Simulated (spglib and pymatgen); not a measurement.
**SbPtSe: a form to analyse**

SbPtSe: cubic, a = 6.3898 Å, b = 6.3898 Å, c = 6.3898 Å, α = 90.00°, β = 90.00°, γ = 90.00°.

Question: Give the spacings of the planes (130) and (103) and the angle between them.

Answer: d(130) = 2.021 Å, d(103) = 2.021 Å, angle between normals 84.3°; both lie in the zone [3 -1 -1].

Question: Give the spacings of the planes (023) and (1 2 -2) and the angle between them.

Answer: d(023) = 1.772 Å, d(1 2 -2) = 2.130 Å, angle between normals 100.7°; both lie in the zone [-10 3 -2].

Question: Give the spacings of the planes (-2 0 3) and (3 -2 2) and the angle between them.

Answer: d(-2 0 3) = 1.772 Å, d(3 -2 2) = 1.550 Å, angle between normals 90.0°; both lie in the zone [6 13 4].

Structure: Materials Project mp-1101950, relaxed with DFT. Worked out with spglib and pymatgen to 0.01 Å.
